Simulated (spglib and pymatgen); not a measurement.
# K$_{2}$EuCl$_{5}$ in Pnma

```cif
data_Cl20Eu4K8
_chemical_formula_sum 'K8 Eu4 Cl20'
_space_group_name_H-M_alt 'Pnma'
_space_group_IT_number 62
_space_group_name_Hall '-P 2ac 2n'
_cell_length_a 12.79175
_cell_length_b 8.74841
_cell_length_c 7.92580
_cell_angle_alpha 90.000
_cell_angle_beta 90.000
_cell_angle_gamma 90.000
loop_
_atom_site_label
_atom_site_type_symbol
_atom_site_symmetry_multiplicity
_atom_site_Wyckoff_symbol
_atom_site_fract_x
_atom_site_fract_y
_atom_site_fract_z
_atom_site_occupancy
K1 K 8 d 0.17169 0.00268 0.54422 1
Eu1 Eu 4 c 0.00255 0.25000 0.06600 1
Cl1 Cl 4 c 0.29583 0.25000 0.33221 1
Cl2 Cl 4 c 0.17764 0.25000 0.86614 1
Cl3 Cl 4 c 0.00860 0.25000 0.42189 1
Cl4 Cl 8 d 0.08320 0.53850 0.16068 1
```

### Question
Decompose the zone-centre vibrations into irreducible representations and say which are IR or Raman active.

### Answer
Point group mmm, 32 atoms in the primitive cell, 96 modes. Γ = 14Ag + 10B1g + 14B2g + 10B3g + 10Au + 14B1u + 10B2u + 14B3u. Acoustic: B1u + B2u + B3u. IR active: 13B1u + 9B2u + 13B3u. Raman active: 14Ag + 10B1g + 14B2g + 10B3g. Silent: 10Au. (Labels as in phonopy's character tables, standard setting.)

Coordinates from mp-1212510 of the Materials Project (computed, not measured). Worked out with spglib and pymatgen to 0.01 Å.
